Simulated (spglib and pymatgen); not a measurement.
Y2SiO5: monoclinic, a = 14.4352 Å, b = 6.7428 Å, c = 10.4211 Å, α = 90.00°, β = 122.19°, γ = 90.00°.

Problem. Give the spacings of the planes (310) and (3 -1 1) and the angle between them.

Solution. d(310) = 3.486 Å, d(3 -1 1) = 2.830 Å, angle between normals 58.4°; both lie in the zone [1 -3 -6].

Problem. Compute d for (132) and (010) and their interplanar angle.

Solution. d(132) = 1.904 Å, d(010) = 6.743 Å, angle between normals 32.1°; both lie in the zone [-2 0 1].

Problem. Compute d for (0 -2 3) and (1 -1 0) and their interplanar angle.

Solution. d(0 -2 3) = 2.216 Å, d(1 -1 0) = 5.903 Å, angle between normals 39.7°; both lie in the zone [332].

The structure is the DFT-relaxed one (GGA, GGA+U or r2SCAN) of Materials Project entry mp-3520. By spglib and pymatgen, symprec 0.01 Å.
